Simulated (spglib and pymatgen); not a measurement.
## YRhO3 structure problem

Space group Pnma (No. 62); a = 5.759 Å, b = 7.580 Å, c = 5.227 Å, α = β = γ = 90.00°

```csv
atom,site,symmetry,x,y,z
Y,4c,.m.,0.4163,0.2500,0.0296
Rh,4a,-1,0.0000,0.0000,0.0000
O,8d,1,0.1904,0.0613,0.3234
O,4c,.m.,0.0515,0.2500,0.8678
```

Task: Compute the powder pattern for Ag Kα radiation (λ = 0.560885 Å).

Result: Simulated powder pattern, Ag Kα, λ = 0.560885 Å (kinematic, ideal powder, no thermal factors, no anomalous dispersion; the 30 strongest lines at most, above 1 %, up to 2θ = 30°):

```
2θ (°)  I/Imax (%)    hkl
------  ----------  -----
8.31           5.5  (101)
9.33            12  (111)
11.18           20  (200)
11.89          100  (121)
11.96          6.1  (210)
12.32           23  (002)
14.19          4.9  (112)
15.23          6.5  (131)
16.67           18  (202)
16.98          5.3  (230)
17.02           15  (040)
17.20          8.0  (212)
17.91          8.8  (301)
18.41           11  (311)
18.73          5.5  (222)
19.85          9.8  (321)
20.41           10  (240)
21.04          3.0  (232)
21.07           13  (042)
21.17           25  (123)
22.04          5.3  (331)
23.91           10  (242)
24.05          5.3  (420)
24.80          5.2  (341)
26.55          3.1  (323)
27.01           10  (161)
27.11          7.0  (422)
27.26          2.8  (204)
27.98          3.0  (351)
28.88          4.0  (501)
```

Coordinates from mp-1207629 of the Materials Project (computed, not measured). By spglib and pymatgen, symprec 0.01 Å.
